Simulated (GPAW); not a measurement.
# Nb2NO2 MXene monolayer: work function by functional and basis

Wanted: work functions and dipole of Nb2NO2 MXene monolayer, with the cost of each level.

Calculated with GPAW 26.7.0; GPAW, PAW setups; layer in a repeated cell with vacuum, relaxation of atoms and in-plane cell, in the first sound run; inputs show where later runs differ.

### Step 1. Starting point

The cell holds 5 atoms: 2 O, 2 Nb and 1 N. Its edges and angles: a = 3.079 Å, b = 3.079 Å, c = 18.798 Å, α = 90.0°, β = 90.0°, γ = 120.0°. Vacuum lies along c.

### Step 2. Relaxation

The atoms are relaxed first, since the surface dipole, and with it the work function, follows the positions of the outer layers.

run.py reads:

```python
import json
import numpy as np
from ase import Atoms
from ase.filters import FrechetCellFilter
from ase.optimize import BFGS
from gpaw import GPAW, PW

slab = Atoms(
    ['O', 'Nb', 'N', 'Nb', 'O'],
    positions=[
        [-0.00000, 1.77771, 7.00000],
        [1.53954, 0.88885, 8.18417],
        [0.00000, 0.00000, 9.39909],
        [-0.00000, 1.77771, 10.61401],
        [1.53954, 0.88885, 11.79818]],
    cell=[[3.07908, 0.0, 0.0], [-1.53954, 2.66656, 0.0], [0.0, 0.0, 18.7982]],
    pbc=[True, True, True])

slab.calc = GPAW(mode=PW(600), xc='PBE', kpts={'size': (12, 12, 1), 'gamma': True},
                 occupations={'name': 'fermi-dirac', 'width': 0.05}, nbands='160%',
                 convergence={'density': 1e-05}, maxiter=200,
                 symmetry={'tolerance': 1e-3}, txt='slab.txt')
result = {}
# The in-plane cell is free; stress needs a cell that repeats along all three vectors
path = []
opt = BFGS(FrechetCellFilter(slab, mask=[1, 1, 0, 0, 0, 1]), maxstep=0.2)
opt.attach(lambda: path.append((slab.get_potential_energy(), slab.positions.tolist(), slab.get_forces().tolist())))
result['relaxed'] = bool(opt.run(fmax=0.02, steps=45))
result['path'] = path
result['cell'] = slab.cell.tolist()
print('in-plane lattice', slab.cell.cellpar().round(4)[[0, 1, 5]])
energy = slab.get_potential_energy()
fermi = slab.calc.get_fermi_level()
v = slab.calc.get_electrostatic_potential().mean((0, 1)) - fermi
n = slab.calc.get_pseudo_density().mean((0, 1))
L = slab.cell[2, 2]
z = np.arange(len(v)) * L / len(v)
low, high = slab.positions[:, 2].min(), slab.positions[:, 2].max()
below, above = np.interp([low - 4.8, high + 4.8], z, v)
slopes = [np.interp(x, z, np.gradient(v, z)) for x in (low - 4.8, high + 4.8)]
eps = np.array([[slab.calc.get_eigenvalues(k, s) for k in range(len(slab.calc.get_ibz_k_points()))]
                for s in range(slab.calc.get_number_of_spins())]) - fermi
top, bottom = eps[eps < 0].max(), eps[eps > 0].min()
dipole = slab.get_dipole_moment()[2]
print(f'energy {energy:.4f} eV, Fermi level {fermi:.4f} eV, dipole {dipole:.5f} e A')
print(f'potential 4.8 A off the faces, from the Fermi level: lower {below:.4f} eV, upper {above:.4f} eV')
print(f'slope of the potential there: lower {slopes[0]:.5f}, upper {slopes[1]:.5f} eV/A')
print(f'nearest levels on the mesh: {top:.4f} and {bottom:.4f} eV')
print('magnetic moment', round(slab.get_magnetic_moment(), 3))
result.update(energy=energy, fermi=fermi, dipole=dipole, below=below, above=above, slopes=slopes, edges=[top, bottom],
              z=z.tolist(), v=v.tolist(), n=n.tolist(), positions=slab.positions.tolist(),
              forces=slab.get_forces(apply_constraint=False).tolist(), moments=slab.get_magnetic_moments().tolist())
json.dump(result, open('result.json', 'w'))
```

Command:

```
$ OMP_NUM_THREADS=1 OPENBLAS_NUM_THREADS=1 python run.py
```

The program printed:

```text
Step          Energy          fmax
BFGS:    0      -48.357831        1.468869
BFGS:    1      -48.434072        0.887699
BFGS:    2      -48.460798        0.385637
BFGS:    3      -48.467734        0.417483
BFGS:    4      -48.484655        0.224203
BFGS:    5      -48.489749        0.207276
BFGS:    6      -48.499455        0.147666
BFGS:    7      -48.508053        0.151028
BFGS:    8      -48.516568        0.088185
BFGS:    9      -48.518081        0.020884
BFGS:   10      -48.517795        0.001385
in-plane lattice [  3.0915   3.0915 120.    ]
energy -48.5098 eV, Fermi level 0.3435 eV, dipole -0.00030 e A
potential 4.8 A off the faces, from the Fermi level: lower 5.6417 eV, upper 5.6434 eV
slope of the potential there: lower -0.00091, upper 0.00019 eV/A
nearest levels on the mesh: -0.0091 and 0.0173 eV
magnetic moment 0.0
```

The job ended after 8.1 min (1 thread of Intel Xeon Platinum 8488C (Sapphire Rapids), shared host; peak memory 0.45 GiB).

Numbers from this step:

```
dipole along the normal                    : -2.95e-4 e·Å
levels nearest the Fermi level on the mesh : -0.009062, 0.01730 eV from the Fermi level
```

Electrostatic potential energy of an electron (without an applied field's), less the Fermi level, planar mean against z:

```tsv
z (Å)	electrostatic potential energy of an electron (without an applied field's), less the Fermi level, planar mean (eV)
0.0	5.64
0.5	5.64
1.0	5.64
1.5	5.64
2.0	5.64
2.5	5.64
3.0	5.64
3.5	5.64
4.0	5.64
4.5	5.64
5.0	5.63
5.5	5.56
6.0	5.18
6.5	2.69
7.0	-9.66
7.5	-11.3
8.0	-23.2
8.5	-20.1
9.0	-10.1
9.5	-14.3
10.0	-12.0
10.5	-24.6
11.0	-17.6
11.5	-11.7
12.0	-3.18
12.5	4.26
13.0	5.42
13.5	5.60
14.0	5.64
14.5	5.64
15.0	5.64
15.5	5.64
16.0	5.64
16.5	5.64
17.0	5.64
17.5	5.64
18.0	5.64
18.5	5.64
```

The pseudo valence density, planar mean oscillates, so the rows of the table below give means over windows of 1.13 Å about each position, cut where the curve ends. Its maxima inside the range that stand out by 2 % of the span (Å: e/Å³): 7.1: 0.944, 8.2: 1.47, 9.4: 0.784, 10.6: 1.47, 11.7: 0.944. Its minima: 7.5: 0.793, 8.9: 0.661, 9.9: 0.661, 11.3: 0.793.

Table of pseudo valence density, planar mean by z; means over each step:

```tsv
z (Å)	pseudo valence density, planar mean (e/Å³)
3.95	4.3e-5
5.08	0.00237
6.21	0.153
7.34	0.860
8.47	1.04
9.60	0.742
10.73	1.11
11.86	0.650
12.99	0.0350
14.12	5.3e-4
15.25	1.1e-5
```

The relaxation lowered the energy of the cell by 0.159 eV (energies extrapolated to zero smearing; the optimiser's log prints free energies). The largest force left on a free atom is 0.0013 eV/Å.

### Step 3. Plane waves, PBE

With the geometry fixed, the planar mean of the potential gives the vacuum level on each side.

This step: GPAW, PAW setups; slab in vacuum (GPAW 26.7.0).

The cell differs from the one that the last finished run ended in (c 18.798 → 18.587 Å).

Edit run.py of step 2 so:

```diff
@@ -3,4 +3,2 @@
 from ase import Atoms
-from ase.filters import FrechetCellFilter
-from ase.optimize import BFGS
 from gpaw import GPAW, PW
@@ -10,23 +8,16 @@
     positions=[
-        [-0.00000, 1.77771, 7.00000],
-        [1.53954, 0.88885, 8.18417],
-        [0.00000, 0.00000, 9.39909],
-        [-0.00000, 1.77771, 10.61401],
-        [1.53954, 0.88885, 11.79818]],
-    cell=[[3.07908, 0.0, 0.0], [-1.53954, 2.66656, 0.0], [0.0, 0.0, 18.7982]],
-    pbc=[True, True, True])
+        [-0.00000, 1.78490, 7.00000],
+        [1.54577, 0.89244, 8.08384],
+        [0.00000, 0.00000, 9.29350],
+        [-0.00000, 1.78490, 10.50316],
+        [1.54577, 0.89244, 11.58699]],
+    cell=[[3.09153, -0.0, 0.0], [-1.54577, 2.67734, 0.0], [0.0, 0.0, 18.587]],
+    pbc=[True, True, False])
 
-slab.calc = GPAW(mode=PW(600), xc='PBE', kpts={'size': (12, 12, 1), 'gamma': True},
+slab.calc = GPAW(mode=PW(500), xc='PBE', kpts={'size': (12, 12, 1), 'gamma': True},
                  occupations={'name': 'fermi-dirac', 'width': 0.05}, nbands='160%',
                  convergence={'density': 1e-05}, maxiter=200,
+                 poissonsolver={'dipolelayer': 'xy'},
                  symmetry={'tolerance': 1e-3}, txt='slab.txt')
 result = {}
-# The in-plane cell is free; stress needs a cell that repeats along all three vectors
-path = []
-opt = BFGS(FrechetCellFilter(slab, mask=[1, 1, 0, 0, 0, 1]), maxstep=0.2)
-opt.attach(lambda: path.append((slab.get_potential_energy(), slab.positions.tolist(), slab.get_forces().tolist())))
-result['relaxed'] = bool(opt.run(fmax=0.02, steps=45))
-result['path'] = path
-result['cell'] = slab.cell.tolist()
-print('in-plane lattice', slab.cell.cellpar().round(4)[[0, 1, 5]])
 energy = slab.get_potential_energy()
```

The program printed:

```text
energy -47.4020 eV, Fermi level 0.4165 eV, dipole -0.00005 e A
potential 4.8 A off the faces, from the Fermi level: lower 5.6416 eV, upper 5.6428 eV
slope of the potential there: lower 0.00024, upper -0.00024 eV/A
nearest levels on the mesh: -0.0099 and 0.0155 eV
magnetic moment 0.0
```

Run time: 35 s. Hardware: 1 thread; peak memory 0.23 GiB.

Numbers from this step:

```
dipole along the normal                    : -4.71e-5 e·Å
levels nearest the Fermi level on the mesh : -0.009905, 0.01548 eV from the Fermi level
upper work function                        : 5.643 eV
lower work function                        : 5.642 eV
```

The electrostatic potential energy of an electron (without an applied field's), less the Fermi level, planar mean by z:

z (Å), electrostatic potential energy of an electron (without an applied field's), less the Fermi level, planar mean (eV) and a bar from the least value:
```
      0.0        5.6 ##############################
      0.5        5.6 ##############################
      1.0        5.6 ##############################
      1.5        5.6 ##############################
      2.0        5.6 ##############################
      2.5        5.6 ##############################
      3.0        5.6 ##############################
      3.5        5.6 ##############################
      4.0        5.6 ##############################
      4.5        5.6 ##############################
      5.0        5.6 ##############################
      5.5        5.5 ##############################
      6.0        5.0 #############################
      6.5        1.3 ##########################
      7.0      -11.8 #############
      7.5      -12.8 ############
      8.0      -24.9 
      8.5      -16.9 ########
      9.0      -10.8 ##############
      9.5      -12.3 #############
     10.0      -14.5 ##########
     10.5      -25.3 
     11.0      -14.7 ##########
     11.5      -12.3 #############
     12.0       -0.4 ########################
     12.5        4.7 #############################
     13.0        5.5 ##############################
     13.5        5.6 ##############################
     14.0        5.6 ##############################
     14.5        5.6 ##############################
     15.0        5.6 ##############################
     15.5        5.6 ##############################
     16.0        5.6 ##############################
     16.5        5.6 ##############################
     17.0        5.6 ##############################
     17.5        5.6 ##############################
     18.0        5.6 ##############################
```

The pseudo valence density, planar mean oscillates, so the rows of the table below give means over windows of 1.16 Å about each position, cut where the curve ends. Its maxima inside the range that stand out by 2 % of the span (Å: e/Å³): 7.0: 0.925, 8.1: 1.45, 9.3: 0.780, 10.5: 1.45, 11.6: 0.925. Its minima: 7.6: 0.797, 8.7: 0.670, 9.9: 0.670, 11.0: 0.797.

Table of pseudo valence density, planar mean by z; means over each step:

```tsv
z (Å)	pseudo valence density, planar mean (e/Å³)
4.06	9.4e-5
5.22	0.00574
6.38	0.334
7.54	1.01
8.70	0.882
9.86	0.869
11.02	1.02
12.18	0.354
13.34	0.00647
14.50	1.1e-4
```

Force by atom:

```tsv
atom	x (eV/Å)	y (eV/Å)	z (eV/Å)	size
O1	0.0000	0.0000	-0.0803	0.0803
Nb2	0.0000	0.0000	-0.0108	0.0108
N3	0.0000	0.0000	0.0000	0.0000
Nb4	0.0000	0.0000	0.0108	0.0108
O5	0.0000	0.0000	0.0803	0.0803
```

The potential is flat to 2.4e-4 eV/Å where it is read, so the vacuum is wide enough.

### Step 4. Self-consistent run: xc = "LDA"

The same geometry under LDA, to see how far the functional moves the levels against the vacuum.

Edit run.py of step 3 so:

```diff
@@ -16,3 +16,3 @@
 
-slab.calc = GPAW(mode=PW(500), xc='PBE', kpts={'size': (12, 12, 1), 'gamma': True},
+slab.calc = GPAW(mode=PW(500), xc='LDA', kpts={'size': (12, 12, 1), 'gamma': True},
                  occupations={'name': 'fermi-dirac', 'width': 0.05}, nbands='160%',
```

The program printed:

```text
energy -52.4971 eV, Fermi level 0.0657 eV, dipole -0.00005 e A
potential 4.8 A off the faces, from the Fermi level: lower 6.0077 eV, upper 6.0090 eV
slope of the potential there: lower 0.00023, upper -0.00023 eV/A
nearest levels on the mesh: -0.0107 and 0.0163 eV
magnetic moment 0.0
```

Run time: 36 s. Hardware: 1 thread; peak memory 0.23 GiB.

Numbers from this step:

```
dipole along the normal                    : -4.64e-5 e·Å
levels nearest the Fermi level on the mesh : -0.01075, 0.01628 eV from the Fermi level
upper work function                        : 6.009 eV
lower work function                        : 6.008 eV
```

Table of electrostatic potential energy of an electron (without an applied field's), less the Fermi level, planar mean by z:

```tsv
z (Å)	electrostatic potential energy of an electron (without an applied field's), less the Fermi level, planar mean (eV)
0.0	6.01
0.5	6.01
1.0	6.01
1.5	6.01
2.0	6.01
2.5	6.01
3.0	6.01
3.5	6.01
4.0	6.01
4.5	6.00
5.0	5.99
5.5	5.90
6.0	5.34
6.5	1.59
7.0	-11.5
7.5	-12.5
8.0	-24.5
8.5	-16.6
9.0	-10.5
9.5	-12.0
10.0	-14.2
10.5	-25.0
11.0	-14.4
11.5	-12.0
12.0	-0.0690
12.5	5.08
13.0	5.86
13.5	5.98
14.0	6.00
14.5	6.01
15.0	6.01
15.5	6.01
16.0	6.01
16.5	6.01
17.0	6.01
17.5	6.01
18.0	6.01
```

The pseudo valence density, planar mean oscillates, so the rows of the table below give means over windows of 1.16 Å about each position, cut where the curve ends. Its maxima inside the range that stand out by 2 % of the span (Å: e/Å³): 7.0: 0.925, 8.1: 1.45, 9.3: 0.780, 10.5: 1.45, 11.6: 0.925. Its minima: 7.6: 0.798, 8.7: 0.670, 9.9: 0.670, 11.0: 0.798.

Pseudo valence density, planar mean against z; means over each step:

```tsv
z (Å)	pseudo valence density, planar mean (e/Å³)
4.06	8.6e-5
5.22	0.00577
6.38	0.334
7.54	1.01
8.70	0.882
9.86	0.869
11.02	1.02
12.18	0.354
13.34	0.00651
14.50	9.7e-5
```

Force by atom:

```tsv
atom	x (eV/Å)	y (eV/Å)	z (eV/Å)	size
O1	0.000	0.000	0.746	0.746
Nb2	0.000	0.000	0.018	0.018
N3	0.000	0.000	0.000	0.000
Nb4	0.000	0.000	-0.018	0.018
O5	0.000	0.000	-0.746	0.746
```

The upper face's work function is 6.009 eV, against 5.643 eV in the first plane-wave PBE run at this geometry.

### Step 5. Self-consistent run: xc = "RPBE"

The same geometry under RPBE, to see how far the functional moves the levels against the vacuum.

Edit run.py of step 4 so:

```diff
@@ -16,3 +16,3 @@
 
-slab.calc = GPAW(mode=PW(500), xc='LDA', kpts={'size': (12, 12, 1), 'gamma': True},
+slab.calc = GPAW(mode=PW(500), xc='RPBE', kpts={'size': (12, 12, 1), 'gamma': True},
                  occupations={'name': 'fermi-dirac', 'width': 0.05}, nbands='160%',
```

The program printed:

```text
energy -45.0704 eV, Fermi level 0.5470 eV, dipole -0.00005 e A
potential 4.8 A off the faces, from the Fermi level: lower 5.4990 eV, upper 5.5002 eV
slope of the potential there: lower 0.00023, upper -0.00023 eV/A
nearest levels on the mesh: -0.0088 and 0.0147 eV
magnetic moment 0.0
```

Elapsed: 35 s, on 1 thread; peak memory 0.23 GiB.

This step gave:

```
dipole along the normal                    : -4.72e-5 e·Å
levels nearest the Fermi level on the mesh : -0.008787, 0.01472 eV from the Fermi level
upper work function                        : 5.500 eV
lower work function                        : 5.499 eV
```

Table of electrostatic potential energy of an electron (without an applied field's), less the Fermi level, planar mean by z:

```tsv
z (Å)	electrostatic potential energy of an electron (without an applied field's), less the Fermi level, planar mean (eV)
0	5.50
1	5.50
2	5.50
3	5.50
4	5.50
5	5.47
6	4.82
7	-12.0
8	-24.9
9	-10.9
10	-14.6
11	-14.8
12	-0.529
13	5.34
14	5.49
15	5.50
16	5.50
17	5.50
18	5.50
```

The upper face's work function is 5.500 eV, against 5.643 eV in the first plane-wave PBE run at this geometry.

### Step 6. OptPBE vdW: xc = "optPBE-vdW"

The same geometry under optPBE-vdW, to see how far the functional moves the levels against the vacuum (the van der Waals functionals take revPBE setups).

Edit run.py of step 5 so:

```diff
@@ -16,3 +16,3 @@
 
-slab.calc = GPAW(mode=PW(500), xc='RPBE', kpts={'size': (12, 12, 1), 'gamma': True},
+slab.calc = GPAW(mode=PW(500), xc='optPBE-vdW', kpts={'size': (12, 12, 1), 'gamma': True},
                  occupations={'name': 'fermi-dirac', 'width': 0.05}, nbands='160%',
```

The program printed:

```text
energy -80.4948 eV, Fermi level 0.2167 eV, dipole -0.00005 e A
potential 4.8 A off the faces, from the Fermi level: lower 5.9138 eV, upper 5.9151 eV
slope of the potential there: lower 0.00024, upper -0.00024 eV/A
nearest levels on the mesh: -0.0047 and 0.0154 eV
magnetic moment 0.0
```

Run time: 44 s. Hardware: 1 thread; peak memory 0.36 GiB.

This step gave:

```
dipole along the normal                    : -4.70e-5 e·Å
levels nearest the Fermi level on the mesh : -0.004706, 0.01537 eV from the Fermi level
upper work function                        : 5.915 eV
lower work function                        : 5.914 eV
```

Table of electrostatic potential energy of an electron (without an applied field's), less the Fermi level, planar mean by z:

```tsv
z (Å)	electrostatic potential energy of an electron (without an applied field's), less the Fermi level, planar mean (eV)
0.0	5.92
0.5	5.91
1.0	5.91
1.5	5.91
2.0	5.91
2.5	5.91
3.0	5.91
3.5	5.91
4.0	5.91
4.5	5.91
5.0	5.89
5.5	5.78
6.0	5.19
6.5	1.42
7.0	-11.7
7.5	-12.7
8.0	-24.8
8.5	-16.9
9.0	-10.8
9.5	-12.3
10.0	-14.5
10.5	-25.3
11.0	-14.6
11.5	-12.2
12.0	-0.235
12.5	4.93
13.0	5.74
13.5	5.88
14.0	5.91
14.5	5.91
15.0	5.91
15.5	5.91
16.0	5.91
16.5	5.92
17.0	5.92
17.5	5.92
18.0	5.92
```

The upper face's work function is 5.915 eV, against 5.643 eV in the first plane-wave PBE run at this geometry.

### Step 7. Self-consistent run: xc = "revPBE"

The same geometry under revPBE, to see how far the functional moves the levels against the vacuum.

Edit run.py of step 6 so:

```diff
@@ -16,3 +16,3 @@
 
-slab.calc = GPAW(mode=PW(500), xc='optPBE-vdW', kpts={'size': (12, 12, 1), 'gamma': True},
+slab.calc = GPAW(mode=PW(500), xc='revPBE', kpts={'size': (12, 12, 1), 'gamma': True},
                  occupations={'name': 'fermi-dirac', 'width': 0.05}, nbands='160%',
```

The program printed:

```text
energy -45.4651 eV, Fermi level 0.5314 eV, dipole -0.00005 e A
potential 4.8 A off the faces, from the Fermi level: lower 5.5082 eV, upper 5.5094 eV
slope of the potential there: lower 0.00024, upper -0.00024 eV/A
nearest levels on the mesh: -0.0088 and 0.0150 eV
magnetic moment 0.0
```

Run time: 37 s. Hardware: 1 thread; peak memory 0.23 GiB.

This step gave:

- dipole along the normal: -4.72e-5 e·Å
- levels nearest the Fermi level on the mesh: -0.008849, 0.01495 eV from the Fermi level
- upper work function: 5.509 eV
- lower work function: 5.508 eV

The upper face's work function is 5.509 eV, against 5.643 eV in the first plane-wave PBE run at this geometry.

### Step 8. Self-consistent run: xc = "vdW-DF2"

The same geometry under vdW-DF2, to see how far the functional moves the levels against the vacuum (the van der Waals functionals take revPBE setups).

Edit run.py of step 7 so:

```diff
@@ -16,3 +16,3 @@
 
-slab.calc = GPAW(mode=PW(500), xc='revPBE', kpts={'size': (12, 12, 1), 'gamma': True},
+slab.calc = GPAW(mode=PW(500), xc='vdW-DF2', kpts={'size': (12, 12, 1), 'gamma': True},
                  occupations={'name': 'fermi-dirac', 'width': 0.05}, nbands='160%',
```

The program printed:

```text
energy -237.6745 eV, Fermi level 0.0882 eV, dipole -0.00005 e A
potential 4.8 A off the faces, from the Fermi level: lower 6.1735 eV, upper 6.1747 eV
slope of the potential there: lower 0.00002, upper -0.00002 eV/A
nearest levels on the mesh: -0.0008 and 0.0173 eV
magnetic moment 0.0
```

Elapsed: 53 s, on 1 thread; peak memory 0.36 GiB.

This step gave:

- dipole along the normal: -4.69e-5 e·Å
- levels nearest the Fermi level on the mesh: -7.90e-4, 0.01731 eV from the Fermi level
- upper work function: 6.175 eV
- lower work function: 6.174 eV

(Continued in part 2 of 2.)

[Logs are printed without paths, hosts, clocks, repeated set-up lines and the standing remarks that a program may print on its own settings, such as how far it seeks lower states.]

[Hosts, paths, dates, database ids (printed as entryN), source tags and the programs' standing remarks are cut or masked in the printed files.]
